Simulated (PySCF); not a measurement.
Gas-phase reaction: 3 H₂CSiH₂ → Si + C₃H₇ (i-propyl) + Si₂H₅

Method: PySCF energies (xtb for GFN2) plus ideal-gas RRHO corrections (1 bar). † marks an energy on the PBE0/def2-TZVP geometry and frequencies; other levels use their own. MP2 freezes the core. 6-31G* has spherical d functions here. Open shells (unrestricted): Si (multiplicity 3), C₃H₇ (i-propyl) (multiplicity 2), Si₂H₅ (multiplicity 2); the rest are closed-shell singlets. GFN2 has no spin-polarisation term. Spin-orbit splitting is ignored; it lowers the true energy and changes the entropy of Si. B3LYP is the form with VWN-RPA correlation. H₂CSiH₂, Si₂H₅: computed as isolated molecules; such fragments, hydroxides, amides, oligomers or adducts are transient or little studied in the gas. MP2 isn't extrapolated to the basis-set limit.

```csv
level,"ΔH°(298 K), kJ"
B3LYP/def2-TZVP†,175
GFN2-xTB,263
HF/6-31G*,-101
M06-2X/def2-TZVP†,173
MP2/def2-TZVPP†,191
PBE/def2-SVP,?
PBE0/def2-QZVP†,?
PBE0/def2-SVP†,?
LDA/def2-TZVP†,218
ωB97M-V/def2-TZVP†,186
ωB97X-V/def2-TZVP†,?
```

Problem. Complete the blanks.

Solution. 
- PBE/def2-SVP, ΔH°(298 K), kJ: 149
- PBE0/def2-QZVP†, ΔH°(298 K), kJ: 135
- PBE0/def2-SVP†, ΔH°(298 K), kJ: 103
- ωB97X-V/def2-TZVP†, ΔH°(298 K), kJ: 158
